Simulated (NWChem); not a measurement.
Two isomers of C$_{2}$H$_{6}$O$_{2}$Si, each optimised at PBE0/def2-SVP with NWChem. Flexible species stand in one conformer each, which need not be the lowest. 

A: C=CO[SiH2]O
B: C[Si@@H](O)C=O

Task: Which is lower in energy, by how much, and how do their other properties compare?

Result: A is lower by 9.7 kcal/mol in electronic energy; with zero-point energies, B − A = 9.7 kcal/mol.
|  | A | B |
|---|---|---|
| highest occupied level (eV) | -6.82 | -7.13 |
| orbital gap (eV) | 7.64 | 5.62 |
| dipole (D) | 1.95 | 2.36 |
| highest harmonic frequency (cm⁻¹) | 3938 | 3781 |
| zero-point energy (kcal/mol) | 49.5 | 49.5 |
